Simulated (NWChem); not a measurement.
```csv
,SMILES,formula,geometry optimised at
A,F[C@H]1C=CC1,C4H5F,B3LYP/6-31G* (spherical d)
B,OC[SiH](F)F,CH4F2OSi,PBE0/def2-SVP
C,[SiH3][Cd][SiH3],CdSi2H6,PBE0/def2-SVP
D,OCC1CC1,C4H8O,PBE-D3(BJ)/def2-SVP
```

Q: Rank by vertical ionisation energy (ΔSCF), lowest first, as NWChem gives it at PBE/def2-SVP; def2 core potentials past Kr. Flexible species stand in one conformer each, which need not be the lowest.

A: C (8.36 eV), D (9.07 eV), A (9.89 eV), B (10.40 eV)
